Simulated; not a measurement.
# Stack of 2H-HfBr2 under honeycomb BAs, shifted by two thirds of the diagonal in a perpendicular field

Aim: how the stack of 2H-HfBr2 under honeycomb BAs, shifted by two thirds of the diagonal screens a field along its normal, and what the field does to its bands. A positive field points along +c.

Calculated with an electronic-structure code; plane-wave DFT, PBE-D3(BJ), built-in PAW.

**1. The structure**

The cell holds 5 atoms: 2 Br, 1 Hf, 1 As and 1 B. Cell: a = 3.594 Å, b = 3.594 Å, c = 44.642 Å, α = 90.0°, β = 90.0°, γ = 120.0°. Regions: layer 1: 2H-HfBr2, 3 atoms (2 Br and 1 Hf); layer 2: honeycomb BAs, 2 atoms (1 As and 1 B). Vacuum lies along c.

**2. Relaxation**

The starting cell is a guess, so the in-plane lattice and the atoms are relaxed first, with the slab cut off from its images along the normal.

File input.yaml:

```yaml
crystal:
  lattice:
    - [3.59415, 0.0, 0.0]
    - [-1.797075, 3.112625205, 0.0]
    - [0.0, 0.0, 44.6415390519]
  atoms:
    - { symbol: Br, position: [0.3333333333, 0.6666666667, 0.4233725002] }
    - { symbol: Hf, position: [0.0, 0.0, 0.4652789749] }
    - { symbol: Br, position: [0.3333333333, 0.6666666667, 0.5071854495] }
    - { symbol: As, position: [0.3333333333, 0.6666666667, 0.5766274998] }
    - { symbol: B, position: [0.0, 0.0, 0.5766274998] }
  periodic: [true, true, false]
kpoints:
  mp_grid: { grid: [12, 12, 1] }
hamiltonian:
  xc: pbe
  dispersion: d3bj
scf:
  occupations: { method: fermi_dirac, width: 0.05 }
  convergence: { dr2_threshold: 1.0e-09 }
relax:
  f_tol: 0.004
  max_steps: 90
  cell: {}
output:
  write_potential: true
  write_density: true
  volumetric_format: npy
```

Started as:

```
> dft run input.yaml --threads 2 --pin off --max-ram 4096MiB --backend cpu --events-out ev --progress --plain --runs-dir out
```

Numbers of over 12 decimals in the logs are rounded to 6 here.

The program printed:

```text
Warning: relax.cell: scf.convergence.dr2_threshold = 1e-9 eV is looser than the 1.76281383836e-10 eV advised for a relaxation that steers and ends on the stress (1e-10 eV for each atom of the cell: 5, times the square of relax.cell.stress_2d_tol = 0.05 N/m over 16.8 Å (the atoms' height at the walk's start and 5 Å past either face), 2.969e-2 GPa, over a crystal's default 0.05). What an SCF threshold leaves in a stress goes as its square root, and in the free energy as the threshold itself, and one threshold admits the most on a small cell: [figures from the program's tests cut] Set scf.convergence.dr2_threshold to 1.76281383836e-10 eV or tighter. [rest of the remark cut]
Engine: dft, aarch64-unknown-linux-gnu
Pseudopotentials: kind: paw
Pseudopotential: Br, paw, valence charge 7, recommended cutoff 420 eV (normal), Br.paw
Pseudopotential: Hf, paw, valence charge 26, recommended cutoff 420 eV (normal), Hf.paw
Pseudopotential: As, paw, valence charge 15, recommended cutoff 420 eV (normal), As.paw
Pseudopotential: B, paw, valence charge 3, recommended cutoff 420 eV (normal), B.paw
Functional definition: PBE
  parameter kappa = 0.804
  parameter beta = 0.066725
  exchange = pbe_x(kappa = kappa, mu = beta*pi^2/3)
  correlation = pbe_c(beta = beta)
Crystal: 5 atoms, lattice volume = 499.416 Å³
Basis set: ecut = 420 eV, 9605 PW (Γ), exchange–correlation on 50×50×600 points (8 copies of the dense FFT grid, shifted against one another)
Bands: 35, of which v1, the nominal top of the filled ones, is band 29 counted from 1 (28 counted from 0)
Symmetry: 6 space group operations
Space group: P3m1 (ITA 156), of the structure as read, at distance tolerance 7.9e-5 Å
k-points: 19 of 144 (time reversal used)
Non-local potential: Br, projectors of the file, l = 0: 2, l = 1: 2, l = 2: 2
Non-local potential: Hf, projectors of the file, l = 0: 3, l = 1: 2, l = 2: 2, l = 3: 3
Non-local potential: As, projectors of the file, l = 0: 2, l = 1: 2, l = 2: 3, l = 3: 1
Non-local potential: B, projectors of the file, l = 0: 2, l = 1: 2, l = 2: 1
PAW form: soft (Blöchl's): semilocal exchange-correlation on the pseudo side does not see the compensation charge
PAW one-centre angular grid: Br, 110 points (default); XC on 64 Gauss nodes
PAW one-centre angular grid: Hf, 590 points (default); XC on 64 Gauss nodes
PAW one-centre angular grid: As, 590 points (default); XC on 64 Gauss nodes
PAW one-centre angular grid: B, 110 points (default); XC on 64 Gauss nodes
Initial density: superposition of atomic densities (neutral atoms: chi_scale 0, normalization atom), corrected by the library's trained network
Initial wavefunctions: pseudopotential atomic-orbital guess
Functional: x = pbe(κ = 0.804, μ = 0.219515), c = pbe(β = 0.066725)
SCF iter   1: F=—  HF=-26302.989880 eV  |F-HF|=—  |Δ(HF+E_count)|=         —  Δρ=2.31e-3  dr2=6.48e-2  ethr=1.77e-3  ⟨swp⟩=14.7  Hψ=4329  notcnv=0  defer=2
preconditioner: auto → LDOS  [insulator: Δε(μ)=0.207 eV  Ē_g=11.326 eV  σ=0.050 eV  W_gap=0.75  n_scr=26 (ndim 8)  ℏωp=10.5 eV  f_vac=0.759  D(μ)=0.21/eV (n_scr^D=2)  ε∞_Penn≈1.9  β→1.0]
SCF iter   2: F=—  HF=-26303.019305 eV  |F-HF|=—  |Δ(HF+E_count)|=   2.94e-2  Δρ=2.69e-3  dr2=1.72e-1  ethr=1.12e-4  ⟨swp⟩=4.3  Hψ=1915  notcnv=0  defer=14
SCF iter   3: F=—  HF=-26302.994419 eV  |F-HF|=—  |Δ(HF+E_count)|=   2.49e-2  Δρ=9.60e-4  dr2=4.49e-2  ethr=1.12e-4  ⟨swp⟩=5.4  Hψ=1548  notcnv=0  defer=15
SCF iter   4: F=—  HF=-26302.987424 eV  |F-HF|=—  |Δ(HF+E_count)|=   6.99e-3  Δρ=1.95e-4  dr2=5.54e-4  ethr=7.74e-5  ⟨swp⟩=3.2  Hψ=1093  notcnv=0  defer=15
SCF iter   5: F=—  HF=-26302.987398 eV  |F-HF|=—  |Δ(HF+E_count)|=   2.56e-5  Δρ=6.28e-5  dr2=3.79e-5  ethr=9.55e-7  ⟨swp⟩=3.6  Hψ=1566  notcnv=0  defer=15
SCF iter   6: F=—  HF=-26302.987412 eV  |F-HF|=—  |Δ(HF+E_count)|=   1.42e-5  Δρ=2.92e-5  dr2=1.36e-5  ethr=6.53e-8  ⟨swp⟩=3.4  Hψ=1493  notcnv=0  defer=15
SCF iter   7: F=—  HF=-26302.987411 eV  |F-HF|=—  |Δ(HF+E_count)|=   1.39e-6  Δρ=1.06e-5  dr2=8.45e-7  ethr=2.35e-8  ⟨swp⟩=2.7  Hψ=965  notcnv=0  defer=15
SCF iter   8: F=—  HF=-26302.987384 eV  |F-HF|=—  |Δ(HF+E_count)|=   2.68e-5  Δρ=3.94e-6  dr2=6.18e-8  ethr=1.46e-9  ⟨swp⟩=2.9  Hψ=1374  notcnv=0  defer=15
SCF iter   9: F=—  HF=-26302.987384 eV  |F-HF|=—  |Δ(HF+E_count)|=   6.96e-8  Δρ=1.29e-6  dr2=4.77e-9  ethr=1.07e-10  ⟨swp⟩=3.1  Hψ=1522  notcnv=0  defer=15
SCF iter  10: F=-26302.987384 eV  HF=-26302.987384 eV  |F-HF|=1.12e-8  |Δ(HF+E_count)|=   1.25e-8  Δρ=4.71e-7  dr2=7.67e-10  ethr=1.72e-12  ⟨swp⟩=13.4  Hψ=5848  notcnv=0
SCF 1 converged in 10 iterations: F = -26302.987384 eV  dr2 = 7.67e-10
  greatest PAW one-centre occupation: 0.999 electrons in one spin orbital (limit 2), on the As atom at site 3 (counted from 0), in its partial waves of l = 2
relax step   1: F+E_penalty+E_count = -26302.98738429 eV  Δ(F+E_penalty+E_count) = +0.000e0 eV  max|allowed force component| = 1.218e0 eV/Å  Δτ_max = 0.0000 Å  P = -12.121 N/m  Ω = 499.416 Å³  fix = [c, alpha, beta]  reactions: c -0.000 N/m  (10 SCF iters, accepted)
Crystal: 5 atoms, lattice volume = 473.350 Å³
Basis set: ecut = 420 eV, 9203 PW (Γ), exchange–correlation on 50×50×600 points (8 copies of the dense FFT grid, shifted against one another)
Initial density: handed on by an earlier stage of this run
Initial wavefunctions: those handed on with the density
iter 1 solved again at ethr=4.91e-4 eV; its pass at ethr=3.10e-3 eV (dr2=2.85e-1 eV) is discarded
SCF iter   1: F=—  HF=-26303.495170 eV  |F-HF|=—  |Δ(HF+E_count)|=         —  Δρ=5.16e-3  dr2=2.90e-1  ethr=4.91e-4  ⟨swp⟩=2.2  Hψ=5166  notcnv=0
preconditioner: auto → LDOS  [metal: Δε(μ)=0.051 eV  Ē_g=11.673 eV  σ=0.050 eV  W_gap=0.25  n_scr=26 (ndim 8)  ℏωp=10.8 eV  f_vac=0.754  D(μ)=0.28/eV (n_scr^D=4)  β→1.0]
SCF iter   2: F=—  HF=-26303.676386 eV  |F-HF|=—  |Δ(HF+E_count)|=   1.81e-1  Δρ=6.97e-3  dr2=1.18e0  ethr=4.91e-4  ⟨swp⟩=5.4  Hψ=1896  notcnv=0  defer=9  recentre
SCF iter   3: F=—  HF=-26303.441251 eV  |F-HF|=—  |Δ(HF+E_count)|=   2.35e-1  Δρ=1.51e-3  dr2=2.99e-2  ethr=4.91e-4  ⟨swp⟩=5.3  Hψ=1800  notcnv=0  defer=17
SCF iter   4: F=—  HF=-26303.437254 eV  |F-HF|=—  |Δ(HF+E_count)|=   4.00e-3  Δρ=5.08e-4  dr2=8.46e-3  ethr=5.16e-5  ⟨swp⟩=3.2  Hψ=1342  notcnv=0  defer=17
SCF iter   5: F=—  HF=-26303.436288 eV  |F-HF|=—  |Δ(HF+E_count)|=   9.67e-4  Δρ=1.89e-4  dr2=1.77e-4  ethr=1.46e-5  ⟨swp⟩=2.3  Hψ=920  notcnv=0  defer=17
SCF iter   6: F=—  HF=-26303.436390 eV  |F-HF|=—  |Δ(HF+E_count)|=   1.02e-4  Δρ=6.55e-5  dr2=2.32e-5  ethr=3.05e-7  ⟨swp⟩=3.2  Hψ=1460  notcnv=0  defer=17
[...]
SCF iter   7: F=—  HF=-26303.557066 eV  |F-HF|=—  |Δ(HF+E_count)|=   3.65e-6  Δρ=2.04e-5  dr2=1.64e-6  ethr=6.27e-8  ⟨swp⟩=3.2  Hψ=1262  notcnv=0  defer=21
SCF iter   8: F=—  HF=-26303.557037 eV  |F-HF|=—  |Δ(HF+E_count)|=   2.81e-5  Δρ=6.70e-6  dr2=1.77e-7  ethr=2.83e-9  ⟨swp⟩=2.9  Hψ=1362  notcnv=0  defer=22
SCF iter   9: F=—  HF=-26303.557038 eV  |F-HF|=—  |Δ(HF+E_count)|=   1.59e-7  Δρ=3.01e-6  dr2=2.46e-8  ethr=3.06e-10  ⟨swp⟩=2.9  Hψ=1470  notcnv=0  defer=22
SCF iter  10: F=—  HF=-26303.557038 eV  |F-HF|=—  |Δ(HF+E_count)|=   6.62e-8  Δρ=7.11e-7  dr2=2.06e-9  ethr=4.24e-11  ⟨swp⟩=3.2  Hψ=1358  notcnv=0  defer=22
SCF iter  11: F=-26303.557038 eV  HF=-26303.557038 eV  |F-HF|=1.26e-9  |Δ(HF+E_count)|=   4.64e-9  Δρ=2.52e-7  dr2=2.33e-10  ethr=1.72e-12  ⟨swp⟩=12.1  Hψ=5542  notcnv=0
SCF 3 converged in 11 iterations: F = -26303.557038 eV  dr2 = 2.33e-10
relax step   3: F+E_penalty+E_count = -26303.55703764 eV  Δ(F+E_penalty+E_count) = -1.207e-1 eV  max|allowed force component| = 4.256e-1 eV/Å  Δτ_max = 0.1652 Å  P = -3.495 N/m  Ω = 464.582 Å³  energy of the carried Pulay correction = +1.816e-3 eV  fix = [c, alpha, beta]  reactions: c -0.000 N/m  (11 SCF iters, accepted)
[...]
relax step   4: F+E_penalty+E_count = -26303.60454962 eV  Δ(F+E_penalty+E_count) = -4.751e-2 eV  max|allowed force component| = 3.146e-1 eV/Å  Δτ_max = 0.0821 Å  P = +2.547 N/m  Ω = 442.394 Å³  energy of the carried Pulay correction = +3.043e-3 eV  fix = [c, alpha, beta]  reactions: c +0.000 N/m  (11 SCF iters, accepted)
[...]
relax step   5: F+E_penalty+E_count = -26303.62039470 eV  Δ(F+E_penalty+E_count) = -1.585e-2 eV  max|allowed force component| = 2.939e-2 eV/Å  Δτ_max = 0.0404 Å  P = -0.014 N/m  Ω = 448.890 Å³  energy of the carried Pulay correction = +2.678e-3 eV  fix = [c, alpha, beta]  reactions: c -0.000 N/m  (10 SCF iters, accepted)
[...]
relax step   6: F+E_penalty+E_count = -26303.62057239 eV  Δ(F+E_penalty+E_count) = -1.777e-4 eV  max|allowed force component| = 3.427e-3 eV/Å  Δτ_max = 0.0108 Å  P = -0.001 N/m  Ω = 448.919 Å³  energy of the carried Pulay correction = +2.676e-3 eV  fix = [c, alpha, beta]  reactions: c -0.000 N/m  (8 SCF iters, accepted)
Basis set: ecut = 420 eV, 8765 PW (Γ), exchange–correlation on 48×48×600 points (8 copies of the dense FFT grid, shifted against one another)
Initial wavefunctions: pseudopotential atomic-orbital guess (no wavefunctions were taken with the density)
iter 1 solved again at ethr=2.22e-7 eV; its pass at ethr=3.10e-3 eV (dr2=1.29e-4 eV) is discarded
SCF iter   1: F=—  HF=-26303.618569 eV  |F-HF|=—  |Δ(HF+E_count)|=         —  Δρ=4.57e-5  dr2=1.13e-6  ethr=2.22e-7  ⟨swp⟩=6.8  Hψ=7875  notcnv=0
preconditioner: auto → LDOS  [insulator: Δε(μ)=0.150 eV  Ē_g=11.722 eV  σ=0.050 eV  W_gap=0.63  n_scr=26 (ndim 8)  ℏωp=11.1 eV  f_vac=0.744  D(μ)=0.21/eV (n_scr^D=4)  ε∞_Penn≈1.9  β→1.0]
SCF iter   2: F=—  HF=-26303.618432 eV  |F-HF|=—  |Δ(HF+E_count)|=   1.37e-4  Δρ=3.11e-5  dr2=3.50e-6  ethr=1.95e-9  ⟨swp⟩=4.1  Hψ=1971  notcnv=0
SCF iter   3: F=—  HF=-26303.618426 eV  |F-HF|=—  |Δ(HF+E_count)|=   6.77e-6  Δρ=1.30e-5  dr2=1.47e-6  ethr=1.95e-9  ⟨swp⟩=3.2  Hψ=1666  notcnv=0
SCF iter   4: F=—  HF=-26303.618425 eV  |F-HF|=—  |Δ(HF+E_count)|=   5.15e-7  Δρ=4.26e-6  dr2=4.98e-7  ethr=1.95e-9  ⟨swp⟩=2.6  Hψ=1395  notcnv=0
SCF iter   5: F=—  HF=-26303.618425 eV  |F-HF|=—  |Δ(HF+E_count)|=   9.82e-8  Δρ=1.27e-6  dr2=1.50e-8  ethr=8.58e-10  ⟨swp⟩=2.6  Hψ=1043  notcnv=0
SCF iter   6: F=—  HF=-26303.618425 eV  |F-HF|=—  |Δ(HF+E_count)|=   4.50e-9  Δρ=6.49e-7  dr2=2.42e-9  ethr=2.59e-11  ⟨swp⟩=3.2  Hψ=1488  notcnv=0
SCF iter   7: F=-26303.618425 eV  HF=-26303.618425 eV  |F-HF|=7.06e-10  |Δ(HF+E_count)|=  7.93e-10  Δρ=2.89e-7  dr2=1.47e-10  ethr=1.72e-12  ⟨swp⟩=16.6  Hψ=5940  notcnv=0
SCF 7 converged in 7 iterations: F = -26303.618425 eV  dr2 = 1.47e-10
relax step   7: F+E_penalty+E_count = -26303.61842490 eV  Δ(F+E_penalty+E_count) = +2.147e-3 eV  max|allowed force component| = 3.453e-3 eV/Å  Δτ_max = 0.0000 Å  P = -0.015 N/m  Ω = 448.919 Å³  fix = [c, alpha, beta]  reactions: c -0.000 N/m  stress off target by 1.48e-2 N/m on what of the cell is left free  SCF on the basis re-selected at this cell (its energy is not comparable with the rows above)  (7 SCF iters)
basis re-selected at this cell: Δ(F+E_penalty+E_count) = +2.147e-3 eV, ΔP = -0.014 N/m vs the last step (what re-selecting the basis moved, of the pressure what is left beyond the Pulay correction that the steps carried, after the strain that the cell walked since its last selection, with what the two solves' SCF thresholds leave and, on support functions, any second-order correction that the steps lacked; it is no measure of the basis error at this ecutwfc). The dense FFT grid was sized anew with the basis: this SCF ran on 24×24×300 points, the steps before it on 25×25×300, so part of this shift can come from that change (see relax.cell in the input reference). [rest of the remark cut]
SCF converged after 7 iterations
Free energy (F): -26303.618425 eV
Harris-Foulkes:  -26303.618425 eV  (|F-HF|=7.06e-10)
Internal energy: -26303.616472 eV  (E = F + TS)
E sigma→0 (E₀):  -26303.617448 eV
Entropy (-TS):   -0.001953 eV (-0.391 meV/atom)
Fermi energy:    -3.796956 eV
--- Per-component energies (eV) ---
  E_band       = -1266.704030
  E_kinetic    = 840.888962
  E_local      = -252046.062240  (includes V_loc(G=0)·N_el)
  E_nonlocal   = -1761.437435
  E_hartree    = 125329.138869
  E_xc         = -938.891883
  E_vxc        = -589.208681  (∫ρ·V_xc dr)
  E_paw        = -13334.648090  (= ΣΔE_a)
  E_vpaw       = 1630.836373  (= ΣTr[D̂ρ^β])
  E_aug_tail   = 0.000003  (compensation charges beyond the density's cutoff)
  E_ewald      = 115608.628442
  E_disp       = -1.233101  (pairwise vdW)
  E_smearing   = -0.001953  (= −TS)
  E_closure    = -0.000000  (closes the sum)
  Σ components = -26303.618425   (vs F -26303.618425, Δ=0.00e0)
--- Forces (eV/Å), atoms counted from 1 ---
  atom   1  Br     0.00000000     0.00000000     0.00125574
  atom   2  Hf    -0.00000000     0.00000000    -0.00345441
  atom   3  Br     0.00000000     0.00000000     0.00206327
  atom   4  As     0.00000000     0.00000000     0.00023291
  atom   5  B     -0.00000000    -0.00000000    -0.00010341
  max |Σ_I F_I| component: 5.90e-6 eV/Å
--- 2D stress c σ (N/m, compression-positive) ---
       -0.014800       0.000000      -0.000000
        0.000000      -0.014800       0.000000
       -0.000000       0.000000      -0.000000
  P = ½ c Tr σ = -0.0148 N/m
--- Band table (eV; the first three rows and the last of 19) ---
  k-point 0: bands = [... 25 lower, -7.0344, -6.1546, -6.1546, -4.7826, -2.3700, -2.3700, -1.8123, -1.4671, ... 2 higher]
  k-point 1: bands = [... 25 lower, -7.1508, -6.7915, -6.3592, -4.7320, -2.5578, -2.2895, -1.5942, -1.4055, ... 2 higher]
  k-point 2: bands = [... 25 lower, -7.4433, -7.3707, -6.8337, -4.6685, -2.8250, -2.0177, -1.6639, -1.0862, ... 2 higher]
  k-point 18: bands = [... 25 lower, -9.4767, -8.8317, -4.6431, -3.8841, -3.7343, -1.7904, -1.1439, -1.0309, ... 2 higher]
  the weakly bound empty levels are not read free of the cell's end (no_gap_told)
--- Relaxed structure (6 steps of the walk, 6 accepted, 1 SCFs on fresh bases) ---
  F+E_penalty+E_count = -26303.61842490 eV   max|allowed force component| = 3.453e-3 eV/Å   (the final SCF, on the basis selected at the relaxed cell)
  cell:  # Å, volume = 448.9188 Å³
    - [3.407603, 0.0, 0]
    - [-1.703802, 2.951071, 0]
    - [0, 0, 44.6415390519]
  atoms:
    - { symbol: Br, position: [0.333333, 0.666667, 0.417848] }
    - { symbol: Hf, position: [-8.578289359905743e-18, -2.4424906545113856e-17, 0.459892] }
    - { symbol: Br, position: [0.333333, 0.666667, 0.501726] }
    - { symbol: As, position: [0.333333, 0.666667, 0.584906] }
    - { symbol: B, position: [1.2886300865584302e-17, -2.4424906545113884e-17, 0.584720] }
```

It took 4.2 min on 2 threads of Arm Neoverse N1, shared host; peak memory 0.79 GiB.

Relaxation path:

| step | energy less that of the first step (eV) | largest force component (eV/Å) | volume (Å³) |
| --- | --- | --- | --- |
| 1 | 0.0000 | 1.2183 | 499.42 |
| 2 | -0.4490 | 0.6334 | 473.35 |
| 3 | -0.5697 | 0.4256 | 464.58 |
| 4 | -0.6172 | 0.3146 | 442.39 |
| 5 | -0.6330 | 0.0294 | 448.89 |
| 6 | -0.6332 | 0.0034 | 448.92 |
| 7* | -0.6310 | 0.0035 | 448.92 |

Relaxation steps marked * repeat the geometry before them on a plane-wave basis chosen anew for their cell, so energy and pressure can jump there.

The run keeps the 6 symmetry operations that it works with, so distortions that break them were not tested.

| cell as run | before | after | change |
| --- | --- | --- | --- |
| a (Å) | 3.594 | 3.408 | -5.2 % |
| b (Å) | 3.594 | 3.408 | -5.2 % |

The atoms that moved most (Å, along periodic axes as changes of fractional coordinates times the final cell, across vacuum about the mean position):

| atom | dx | dy | dz | length |
| --- | --- | --- | --- | --- |
| As4 | 0.000 | 0.000 | 0.370 | 0.370 |
| B5 | 0.000 | 0.000 | 0.361 | 0.361 |
| Br1 | 0.000 | 0.000 | -0.247 | 0.247 |
| Br3 | 0.000 | 0.000 | -0.244 | 0.244 |
| Hf2 | 0.000 | 0.000 | -0.241 | 0.241 |

Final coordinates:

```cif
data_structure
_symmetry_space_group_name_H-M 'P 1'
_symmetry_Int_Tables_number 1
_cell_length_a 3.4076
_cell_length_b 3.4076
_cell_length_c 44.6415
_cell_angle_alpha 90.000
_cell_angle_beta 90.000
_cell_angle_gamma 120.000
_cell_volume 448.92
loop_
_atom_site_label
_atom_site_type_symbol
_atom_site_fract_x
_atom_site_fract_y
_atom_site_fract_z
_atom_site_occupancy
Br1 Br 0.33333 0.66667 0.41785 1
Hf2 Hf 0.00000 0.00000 0.45989 1
Br3 Br 0.33333 0.66667 0.50173 1
As4 As 0.33333 0.66667 0.58491 1
B5 B 0.00000 0.00000 0.58472 1
```

Numbers from this step:

| Property | Result |
| --- | --- |
| energy at zero smearing | -26303.6174 eV |

The lattice constant a goes from 3.594 to 3.408 Å.

(Continued in part 2 of 2.)

[Logs are printed without paths, hosts, clocks, repeated set-up lines and the standing remarks that a program may print on its own settings, such as how far it seeks lower states.]

[Hosts, paths, dates, database ids (printed as entryN), source tags and the programs' standing remarks are cut or masked in the printed files.]

[Maps of the electrostatic potential energy from the program leave out the sawtooth potential of an applied field or a dipole correction, so their vacuum need not be flat; planar profiles and work functions include it.]
